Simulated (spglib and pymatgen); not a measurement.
**LiHg₃: a form to analyse**

A powder of LiHg3 is tetragonal.

Simulated powder pattern, Cu Kα, λ = 1.54184 Å (kinematic, ideal powder, no thermal factors, no anomalous dispersion; the 18 strongest lines at most, above 1 %, up to 2θ = 90°):

```tsv
2θ (°)	I/Imax (%)
21.04	9.0
22.12	32
27.61	9.5
34.97	100
37.53	8.6
39.44	36
42.84	14
45.12	5.2
45.68	10.0
51.73	3.5
55.58	5.6
57.01	13
59.64	22
68.66	29
72.63	2.6
73.39	12
73.87	12
84.89	4.3
```

### Question
What lattice and cell parameters give these lines?

### Answer
Centring I, a = b = 4.569 Å, c = 8.443 Å, α = β = γ = 90.00°. Lines: 21.04° (002), 22.12° (101), 27.61° (110), 34.97° (112), 37.53° (103), 39.44° (200), 42.84° (004), 45.12° (202), 45.68° (211), 51.73° (114), 55.58° (213), 57.01° (220), 59.64° (204), 68.66° (312), 72.63° (215), 73.39° (116), 73.87° (224), 84.89° (400). The structure behind the pattern has space group I4/mmm (No. 139); the lines alone need not fix it.

Structure: Materials Project mp-1185337, relaxed with DFT. By spglib and pymatgen, symprec 0.01 Å.
